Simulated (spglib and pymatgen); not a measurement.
Space group P-3m1 (No. 164); a = 3.9687 Å, b = 3.9687 Å, c = 6.8277 Å, α = 90.00°, β = 90.00°, γ = 120.00°

| atom | site | symmetry | x | y | z |
|---|---|---|---|---|---|
| Nd | 2d | 3m. | 0.3333 | 0.6667 | 0.2808 |
| S | 1a | -3m. | 0.0000 | 0.0000 | 0.0000 |
| O | 2d | 3m. | 0.6667 | 0.3333 | 0.3709 |

Task: Compute the powder pattern for neutron radiation (λ = 1.5401 Å).

Result: Simulated powder pattern, neutron, λ = 1.5401 Å (kinematic, ideal powder, no thermal factors, coherent scattering alone; the 30 strongest lines at most, above 1 %, up to 2θ = 90°):

```tsv
2θ (°)	d (Å)	I/Imax (%)	hkl
12.95	6.828	27	(0001)
25.89	3.437	36	(1 0 -1 0)
26.07	3.414	15	(0002)
29.05	3.070	53	(0 1 -1 1)+(1 0 -1 1)
37.08	2.422	42	(0 1 -1 2)+(1 0 -1 2)
39.55	2.276	19	(0003)
45.67	1.984	100	(1 1 -2 0)
47.67	1.905	14	(1 1 -2 1)
47.88	1.898	72	(0 1 -1 3)+(1 0 -1 3)
53.24	1.718	9.8	(2 0 -2 0)
53.34	1.716	25	(1 1 -2 2)
55.04	1.667	17	(2 0 -2 1)+(0 2 -2 1)
60.22	1.535	19	(2 0 -2 2)+(0 2 -2 2)
60.49	1.529	11	(0 1 -1 4)+(1 0 -1 4)
61.98	1.496	55	(1 1 -2 3)
68.32	1.371	41	(2 0 -2 3)+(0 2 -2 3)
72.71	1.299	12	(2 1 -3 0)
74.23	1.276	22	(1 2 -3 1)+(2 1 -3 1)
74.72	1.269	29	(0 1 -1 5)+(1 0 -1 5)
78.73	1.214	26	(1 2 -3 2)+(2 1 -3 2)
78.97	1.211	7.8	(2 0 -2 4)+(0 2 -2 4)
84.47	1.146	41	(3 0 -3 0)
85.93	1.130	6.0	(3 0 -3 1)+(0 3 -3 1)
86.09	1.128	63	(1 2 -3 3)+(2 1 -3 3)
```

Coordinates from mp-3211 of the Materials Project (computed, not measured). Analysis: spglib and pymatgen, 0.01 Å.
